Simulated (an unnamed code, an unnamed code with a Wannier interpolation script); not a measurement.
Rows from a G0W0 calculation on TeMoO (2H monolayer (Janus)) (unnamed code; G0W0 on PBEsol, plane waves, PAW; 12×12×1 mesh, 407 empty bands, screening to 80 eV), in eV. Spin-orbit coupling is left out.

| row | k | band | start | Σx | Σc at the solution | Vxc |
| --- | --- | --- | --- | --- | --- | --- |
| A | (0.333, 0.333, 0.000) | c2 | -3.425 | -15.126 | -3.793 | -19.608 |
| B | (0.333, 0.333, 0.000) | c1 | -4.421 | -15.461 | -4.001 | -20.146 |
| C | Γ | v2 | -6.070 | -20.728 | 0.895 | -20.022 |
| D | Γ | c1 | -2.808 | -16.624 | -4.160 | -21.541 |
| E | Γ | v1 | -4.670 | -20.641 | 1.147 | -19.609 |
| F | (0.333, 0.333, 0.000) | v1 | -6.167 | -18.746 | 0.712 | -18.159 |

Give the quasiparticle energies and the shift of each level.

The quasiparticle equation reads E = start + Σx + Σc(E) − Vxc.

```csv
row,E (eV),shift (eV)
A,-2.735,+0.689
B,-3.738,+0.683
C,-5.881,+0.189
D,-2.051,+0.757
E,-4.555,+0.115
F,-6.042,+0.125
```

The gap over the computed points goes from 0.25 eV to 0.82 eV.

Limits: not at the basis limit; no spin-orbit coupling.

The run (unnamed code, G0W0, PBEsol, TeMoO, 3 atoms, k-mesh 12×12×1, cutoff 420 eV, 407 empty bands, screening cutoff 80 eV, contour deformation) took 60 min on 8 threads of Arm Neoverse N1, shared host.

[Paths, hosts, dates, memory and timing lines, banners, echoed tables and standing remarks are left out of the program output.]

[Logs are printed without paths, hosts, clocks, repeated set-up lines and the standing remarks that a program may print on its own settings, such as how far it seeks lower states.]

[Runs of the session that timed out or met a known fault of the program may be left out.]

[Hosts, paths, dates, database ids (printed as entryN), source tags and the programs' standing remarks are cut or masked in the printed files.]
